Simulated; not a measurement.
A relaxation of cell and atoms of FeAl (Pm-3m, 2 atoms in the cell) with the program.

Computed with LDA (PW92), default PAW files made with PBE (plane waves).

The change in words: atoms on their sites; basis.ecutwfc: 420 eV → 840 eV; relax: default → cell and atoms. Reference geometry:
```yaml
crystal:
  lattice:
    - [2.91873, 0.00000, 0.00000]
    - [0.00000, 2.91873, 0.00000]
    - [0.00000, 0.00000, 2.91873]
  atoms:
    - { symbol: Al, position: [0.50000, 0.50000, 0.51713] }
    - { symbol: Fe, position: [0.00000, 0.00000, 0.00000] }
```

Reference input (self-consistent single point, DFT, LDA (PW92), plane waves, default PAW files made with PBE): basis.ecutwfc = 420 eV; kpoints.mp_grid.grid = 11 11 11; hamiltonian.xc = lda; hamiltonian.pseudopotentials = {kind: paw} (the program's default PAW files); scf.occupations.method = fermi_dirac; scf.occupations.width = 0.1 eV. This run's input differs from it in these lines:

Input for the program:
```diff
@@ -6,6 +6,6 @@
   atoms:
-    - { symbol: Al, position: [0.500000, 0.500000, 0.517131] }
+    - { symbol: Al, position: [0.500000, 0.500000, 0.500000] }
     - { symbol: Fe, position: [0.000000, 0.000000, 0.000000] }
 basis:
-  ecutwfc: 420.0 eV
+  ecutwfc: 840.0 eV
 kpoints:
@@ -17,2 +17,4 @@
   occupations: { method: fermi_dirac, width: 0.1 eV }
+relax:
+  cell: {}
 output:
```

Log, with long lists cut:

```
   [... SCF lines of the steps left out ...]
relax step   1: F+E_penalty+E_count = -4933.53703807 eV  Δ(F+E_penalty+E_count) = +0.000e0 eV  max|allowed force component| = 1.578e-30 eV/Å  Δτ_max = 0.0000 Å  P = -18.008 GPa  Ω = 24.865 Å³  (6 SCF iters, dr2 threshold 1.00e-7 eV, accepted)
relax step   2: F+E_penalty+E_count = -4933.68416993 eV  Δ(F+E_penalty+E_count) = -1.471e-1 eV  max|allowed force component| = 1.150e-31 eV/Å  Δτ_max = 0.0000 Å  P = -6.118 GPa  Ω = 22.980 Å³  energy of the carried Pulay correction = +3.901e-5 eV  [...]
relax step   3: F+E_penalty+E_count = -4933.69770848 eV  Δ(F+E_penalty+E_count) = -1.354e-2 eV  max|allowed force component| = 3.944e-31 eV/Å  Δτ_max = 0.0000 Å  P = +1.345 GPa  Ω = 22.118 Å³  energy of the carried Pulay correction = +5.790e-5 eV  [...]
relax step   4: F+E_penalty+E_count = -4933.69830212 eV  Δ(F+E_penalty+E_count) = -5.936e-4 eV  max|allowed force component| = 4.602e-31 eV/Å  Δτ_max = 0.0000 Å  P = -0.010 GPa  Ω = 22.262 Å³  energy of the carried Pulay correction = +5.469e-5 eV  [...]
relax step   5: F+E_penalty+E_count = -4933.69823591 eV  Δ(F+E_penalty+E_count) = +6.621e-5 eV  max|allowed force component| = 1.150e-31 eV/Å  Δτ_max = 0.0000 Å  P = -0.009 GPa  Ω = 22.262 Å³  stress off target by 9.11e-3 GPa  SCF on the basis [...]
basis re-selected at this cell: Δ(F+E_penalty+E_count) = +6.621e-5 eV, ΔP = +0.001 GPa vs the last step
the relaxation is at rest under the 48 symmetry operations that the run kept from its start: a minimum is not shown …
Stability not checked: this state was not tested for a lower state beside it, because too few of the mixer's solves of this state at the end of the SCF gave a …
Free energy (F): -4933.698236 eV
Internal energy: -4933.611871 eV  (E = F + TS)
   [... lines left out ...]
Fermi energy:    14.727818 eV
  cell:  # Å, volume = 22.2617 Å³
   [... lines left out ...]
    - [2.8131063879807567, -1.444447458290427e-34, 1.6049416203226967e-35]
    - [-1.444447458290427e-34, 2.8131063879807567, 2.5679065925163143e-34]
    - [-4.975319023000359e-34, 2.5679065925163143e-34, 2.8131063879807567]
  atoms:
    - { symbol: Al, position: [0.49999999999999994, 0.49999999999999994, 0.49999999999999994] }
    - { symbol: Fe, position: [1.7972701155437292e-48, 8.798027198529204e-35, 1.759605439705843e-34] }
```

The run converged.  The full log also holds: “iter 5 did not close the SCF: its close was put off for the readings that it lacked (scf_convergence_deferred on its scf_iter line)”. The full log also holds: “iter 5 did not close the SCF: its close was put off for the readings that it lacked (scf_convergence_deferred on its scf_iter line)”.

Summary of the result:
| Item | Value |
|---|---|
| Free energy E − TS (on the zero of these files) | -4933.6982 eV |
| Fermi level (on the code's own zero) | 14.73 eV |
| Pressure | -0.01 GPa |
| Final cell | a = b = c = 2.8131 Å, α = β = γ = 90.00° |
| Final volume per atom | 11.13 Å³ |
| Relaxation steps | 5 |

The starting cell has typed, rounded lattice constants, without a prior relaxation at this level. Its lattice was rescaled by up to half a per cent. Spin polarisation is off. The relaxation keeps the symmetry of its start, so its end need not be a minimum. The program's pressure includes its estimate of the finite-basis (Pulay) stress.
